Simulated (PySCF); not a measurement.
Gas-phase reaction: 3 Al + C3H3 (propargyl) + 6 CH4 = 3 Al(CH3)3

Energies from PySCF, thermal terms from the rigid-rotor harmonic-oscillator model, ideal gas at 1 bar. † marks an energy on the PBE0/def2-TZVP geometry and frequencies. Open shells (unrestricted): Al (multiplicity 2), C3H3 (propargyl) (multiplicity 2); the rest are closed-shell singlets. Spin-orbit splitting is ignored; it lowers the true energy and changes the entropy of Al. Warning, spin contamination: C3H3 (propargyl) (HF/def2-TZVP†).

LDA/def2-TZVP† gives ΔH°(298 K) = -1269 kJ.

Question: What do M06-2X/def2-TZVP†, HF/def2-TZVP†, ωB97X-V/def2-TZVP† give?

Answer: M06-2X/def2-TZVP†: -1127 kJ; HF/def2-TZVP†: -749 kJ; ωB97X-V/def2-TZVP†: -1137 kJ. For scale, ΔH°(298 K) is -1269 kJ at this level, -1119 kJ at ωB97M-V/def2-TZVP†, and runs from -1269 to -719 kJ over the 18 levels computed.
